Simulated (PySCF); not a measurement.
C4H5ClSi, SMILES C=CC#C[SiH2]Cl. Heavy atoms are numbered as in [CH2:1]=[CH:2][C:3]#[C:4][SiH2:5][Cl:6]. Hydrogens are named by the atom that carries them.

Coordinates come from a B3LYP-D3(BJ)/def2-SVP optimisation. The structure was generated by enumeration, and PubChem lists no compound with its InChIKey, so it may never have been made.

Level of theory: PySCF with PBE/def2-TZVP.

ESP charges are fitted to the potential on shells at 1.4 to 2.0 van der Waals radii. Atomic charges (e), one atom of each kind:

```json
[
 {"atom": "C1 (CH2)", "ESP fit": "-0.40", "IAO": "-0.28", "meta-Löwdin": "-0.22", "Löwdin": "-0.15", "Mulliken": "-0.21"},
 {"atom": "C2 (CH)", "ESP fit": "-0.04", "IAO": "-0.16", "meta-Löwdin": "-0.12", "Löwdin": "-0.19", "Mulliken": "-0.21"},
 {"atom": "C3", "ESP fit": "-0.03", "IAO": "0.02", "meta-Löwdin": "0.02", "Löwdin": "-0.05", "Mulliken": "-0.05"},
 {"atom": "C4", "ESP fit": "-0.10", "IAO": "-0.37", "meta-Löwdin": "-0.32", "Löwdin": "-0.18", "Mulliken": "-0.03"},
 {"atom": "Si5 (SiH2)", "ESP fit": "0.09", "IAO": "0.80", "meta-Löwdin": "0.66", "Löwdin": "-0.02", "Mulliken": "0.36"},
 {"atom": "Cl6", "ESP fit": "-0.11", "IAO": "-0.31", "meta-Löwdin": "-0.28", "Löwdin": "0.21", "Mulliken": "-0.23"},
 {"atom": "H on C1", "ESP fit": "0.21", "IAO": "0.17", "meta-Löwdin": "0.14", "Löwdin": "0.13", "Mulliken": "0.13"},
 {"atom": "H on C2", "ESP fit": "0.15", "IAO": "0.17", "meta-Löwdin": "0.14", "Löwdin": "0.16", "Mulliken": "0.13"},
 {"atom": "H on Si5", "ESP fit": "0.02", "IAO": "-0.11", "meta-Löwdin": "-0.08", "Löwdin": "-0.02", "Mulliken": "-0.01"}
]
```

Problem. Give the Mayer and Wiberg (Löwdin basis) orders of the bonds. (The exact figures need the calculation; the answer reports its results.)

Solution. 
| bond | Mayer | Wiberg |
|---|---|---|
| C1–C2 | 1.85 | 2.07 |
| C2–C3 | 1.28 | 1.38 |
| C3–C4 | 2.51 | 2.67 |
| C4–Si5 | 1.01 | 1.24 |
| Si5–Cl6 | 1.17 | 1.81 |
